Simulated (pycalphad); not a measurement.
Effect of Ti content in W-Ti

All values are pycalphad results on the COST 507 light-alloy database (1999) (1 atm), not direct measurements. No gas phase is included, though pure Ti would boil below 3677 K. The database dates from 1999; later assessments differ in places, in temperatures and in the compounds included. Phase fractions are per mole of atoms. Diffusion is slow at the low end, where real alloys seldom reach equilibrium.

Question: One of these alloys has its liquidus at 3677 K, its solidus at 3629 K, and holds bcc 1.00 at 1075 K. Which?
(A) W-1.14Ti (at.%)
(B) W-13.62Ti (at.%)
(C) W-4.54Ti (at.%)
(D) W-2.27Ti (at.%)

Answer: A, W-1.14Ti (at.%). The others: W-2.27Ti (at.%), liquidus 3660, solidus 3567; W-4.54Ti (at.%), liquidus 3627, solidus 3443; W-13.62Ti (at.%), liquidus 3509, solidus 2960
